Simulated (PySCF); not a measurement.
C4H11InO (SMILES CC(C)(C)[O][InH2]), singlet, at a GFN2-xTB geometry (such geometries of metal compounds can be far from the true shape) (core potentials on In); DF-PBE/def2-TZVP (PySCF).

Here is a job for PySCF.
```python
from pyscf import gto, scf, dft

mol = gto.M(
    atom='''
In   -0.53685903    1.22133852    0.24886342
H     0.47975235    1.89857294    1.45159567
H    -1.88372311    2.01900697   -0.39867577
O    -0.36741426   -0.52997347   -0.58797262
C     0.62119580   -1.49192014   -0.33157902
C     0.57706944   -1.91804402    1.14047575
C     0.32798659   -2.69858445   -1.23206820
C     2.00825339   -0.92515904   -0.65606098
H     1.29944595   -2.70601797    1.34065339
H    -0.42263280   -2.27737500    1.38279499
H     0.80153703   -1.05113862    1.77084037
H    -0.66151992   -3.08756035   -1.00588940
H     1.06655193   -3.48091859   -1.07903057
H     0.34412245   -2.38605263   -2.27304889
H     2.20889917   -0.07234297    0.00106995
H     2.02551620   -0.58172816   -1.68995917
H     2.78042584   -1.67799926   -0.51548209
''',
    basis='def2-tzvp',
    ecp={'In': 'def2-tzvp'},
    verbose=4,
    max_memory=1800,
)

mf = dft.RKS(mol)
mf.xc = 'pbe'
mf = mf.density_fit(auxbasis='def2-universal-jkfit')
mf.kernel()
```

### Question
Write the output that PySCF gives for this input, abridged.

### Answer

```
PySCF version 2.14.0

[INPUT] verbose = 4
[INPUT] num. atoms = 17
[INPUT] num. electrons = 64
[INPUT] charge = 0
[INPUT] spin (= nelec alpha-beta = 2S) = 0
[INPUT] symmetry False subgroup None
[INPUT] Mole.unit = angstrom
[INPUT] Symbol           X                Y                Z      unit          X                Y                Z       unit  Magmom
[...]
nuclear repulsion = 360.395234750931
number of shells = 115
number of NR pGTOs = 409
number of NR cGTOs = 271
basis = def2-tzvp
ecp = {'In': 'def2-tzvp'}

******** <class 'pyscf.df.df_jk.DFRKS'> ********
method = DFRKS
initial guess = minao
damping factor = 0
level_shift factor = 0
DIIS = <class 'pyscf.scf.diis.CDIIS'>
diis_start_cycle = 1
diis_space = 8
diis_damp = 0
SCF conv_tol = 1e-09
SCF conv_tol_grad = None
SCF max_cycles = 50
direct_scf = False
XC library pyscf.dft.libxc version 7.1.2
    S. Lehtola, C. Steigemann, M. J. T. Oliveira, and M. A. L. Marques,  SoftwareX 7, 1–5 (2018)
XC functionals = pbe
    J. P. Perdew, K. Burke, and M. Ernzerhof,  Phys. Rev. Lett. 77, 3865 (1996)
    J. P. Perdew, K. Burke, and M. Ernzerhof,  Phys. Rev. Lett. 78, 1396 (1997)
    J. P. Perdew, K. Burke, and M. Ernzerhof,  Phys. Rev. Lett. 77, 3865 (1996)
    J. P. Perdew, K. Burke, and M. Ernzerhof,  Phys. Rev. Lett. 78, 1396 (1997)
radial grids:
    Treutler-Ahlrichs [JCP 102, 346 (1995); DOI:10.1063/1.469408] (M4) radial grids

becke partition: Becke, JCP 88, 2547 (1988); DOI:10.1063/1.454033
pruning grids: <function nwchem_prune>
grids dens level: 3
symmetrized grids: False
atomic radii adjust function: <function treutler_atomic_radii_adjust>
small_rho_cutoff = 0
Set gradient conv threshold to 3.16228e-05
Initial guess from minao.
tot grids = 200320
init E= -391.718834364383
[...]
cycle= 1 E= -422.992026399116  delta_E= -31.3  |g|= 2.41  |ddm|= 45.7
[...]
cycle= 2 E= -410.430342653388  delta_E= 12.6  |g|= 8.37  |ddm|= 67.9
[...]
cycle= 3 E= -424.056703153034  delta_E= -13.6  |g|= 0.776  |ddm|= 67.3
[...]
cycle= 4 E= -423.690385952846  delta_E= 0.366  |g|= 1.51  |ddm|= 2.12
[...]
cycle= 5 E= -424.154129809199  delta_E= -0.464  |g|= 0.271  |ddm|= 1.64
[...]
cycle= 6 E= -424.171811266935  delta_E= -0.0177  |g|= 0.067  |ddm|= 0.317
[...]
cycle= 7 E= -424.172732028099  delta_E= -0.000921  |g|= 0.0181  |ddm|= 0.0968
[...]
cycle= 8 E= -424.172813369089  delta_E= -8.13e-05  |g|= 0.00507  |ddm|= 0.0226
[...]
cycle= 9 E= -424.172819453405  delta_E= -6.08e-06  |g|= 0.00204  |ddm|= 0.00705
[...]
cycle= 10 E= -424.172820281112  delta_E= -8.28e-07  |g|= 0.000758  |ddm|= 0.00209
[...]
cycle= 11 E= -424.172820408768  delta_E= -1.28e-07  |g|= 0.000162  |ddm|= 0.000785
[...]
cycle= 12 E= -424.172820414629  delta_E= -5.86e-09  |g|= 5.24e-05  |ddm|= 0.000185
[...]
cycle= 13 E= -424.172820415258  delta_E= -6.29e-10  |g|= 1.63e-05  |ddm|= 5.1e-05
[...]
Extra cycle  E= -424.172820415086  delta_E= 1.72e-10  |g|= 3.24e-05  |ddm|= 4.75e-05
converged SCF energy = -424.172820415086
```
